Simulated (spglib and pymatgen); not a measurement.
Space group Amm2 (No. 38); a = 7.212 Å, b = 10.494 Å, c = 6.024 Å, α = β = γ = 90.00°

```
atom  site  symmetry       x       y       z
----  ----  --------  ------  ------  ------
Li      8f         1  0.2453  0.3075  0.3902
Li      2b       mm2  0.5000  0.5000  0.8750
P       2a       mm2  0.0000  0.0000  0.4388
S       4d       m..  0.0000  0.1598  0.2379
S       4c       .m.  0.2336  0.0000  0.6371
Cl      4e       m..  0.5000  0.1767  0.1408
```

Problem. List the strongest reflections for Ag Kα radiation (λ = 0.560885 Å).

Solution. Simulated powder pattern, Ag Kα, λ = 0.560885 Å (kinematic, ideal powder, no thermal factors, no anomalous dispersion; the 30 strongest lines at most, above 1 %, up to 2θ = 30°):

```
2θ (°)  d (Å)  I/Imax (%)    hkl
------  -----  ----------  -----
4.46    7.212         8.9  (100)
6.15    5.224          27  (011)
7.58    4.243          14  (120)
7.60    4.231          29  (111)
8.92    3.606          16  (200)
10.64   3.025         100  (031)
10.69   3.012          17  (002)
10.83   2.972          17  (220)
10.84   2.968          83  (211)
11.58   2.779          11  (102)
13.11   2.456         6.7  (122)
13.90   2.318          12  (231)
15.19   2.121         7.5  (240)
15.24   2.115          49  (222)
17.17   1.879         5.7  (302)
17.90   1.803          17  (400)
18.45   1.749          14  (060)
18.53   1.741         9.3  (033)
18.58   1.737          19  (251)
18.61   1.734          18  (242)
18.65   1.730          11  (213)
19.07   1.693          15  (133)
20.86   1.549          24  (431)
22.94   1.410          12  (333)
23.99   1.349         5.5  (271)
24.05   1.346         8.1  (253)
25.82   1.255         9.7  (460)
25.88   1.253         6.3  (433)
28.46   1.141         8.3  (282)
29.76   1.092         5.4  (622)
```

Structure: Materials Project mp-1040450, relaxed with DFT. Analysis: spglib and pymatgen, 0.01 Å.
